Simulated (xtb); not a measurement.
Input for xtb: GFN2-xTB on F2H4Sb2 (a complex).

```
$ xtb mol.xyz --gfn 2 --sp --chrg 0 --uhf 0
8

F      1.00386528    -0.02922006     0.91280718
Sb    -0.70696686    -0.00928003    -0.04773142
H     -1.14835051    -1.59500467     0.44086700
H      0.03980739    -0.65677668    -1.46812291
F     -1.00280435     0.12670857     2.83313002
Sb     0.67352405    -0.23789412     3.78548168
H      0.79355297    -1.85517422     3.22148188
H     -0.19363967    -0.78974056     5.17758655
```

The head of its log:

```
[...]
           -------------------------------------------------
          |                Calculation Setup                |
           -------------------------------------------------



molecular fragmentation (1/2 indicates fragments):
11112222
# atoms in fragment 1/2:     4     4
 fragment masses (1/2) :      142.77      142.77
CMA distance (Bohr)    :   7.014
constraining FC (au)   :  0.0500

           -------------------------------------------------
          |                 G F N 2 - x T B                 |
           -------------------------------------------------

        Reference                      10.1021/acs.jctc.8b01176
      * Hamiltonian:
        H0-scaling (s, p, d)           1.850000    2.230000    2.230000
        zeta-weighting                 0.500000
      * Dispersion:
        s8                             2.700000
        a1                             0.520000
        a2                             5.000000
        s9                             5.000000
      * Repulsion:
        kExp                           1.500000    1.000000
        rExp                           1.000000
      * Coulomb:
        alpha                          2.000000
        third order                    shell-resolved
        anisotropic                    true
        a3                             3.000000
        a5                             4.000000
        cn-shift                       1.200000
        cn-exp                         4.000000
        max-rad                        5.000000


          ...................................................
          :                      SETUP                      :
          :.................................................:
          :  # basis functions                  32          :
          :  # atomic orbitals                  30          :
          :  # shells                           14          :
          :  # electrons                        28          :
          :  max. iterations                   250          :
          :  Hamiltonian                  GFN2-xTB          :
          :  restarted?                      false          :
          :  GBSA solvation                  false          :
          :  PC potential                    false          :
          :  electronic temp.          300.0000000     K    :
          :  accuracy                    1.0000000          :
          :  -> integral cutoff          0.2500000E+02      :
          :  -> integral neglect         0.1000000E-07      :
          :  -> SCF convergence          0.1000000E-05 Eh   :
          :  -> wf. convergence          0.1000000E-03 e    :
          :  Broyden damping             0.4000000          :
          :  net charge                          0          :
          :  unpaired electrons                  0          :
          ...................................................

 iter      E             dE          RMSdq      gap      omega  full diag
   1    -15.9879080 -0.159879E+02  0.913E+00    4.44       0.0  T
   2    -16.0076876 -0.197796E-01  0.606E+00    4.20       1.0  T
```

Predict the final total energy.

-15.9970 hartree.
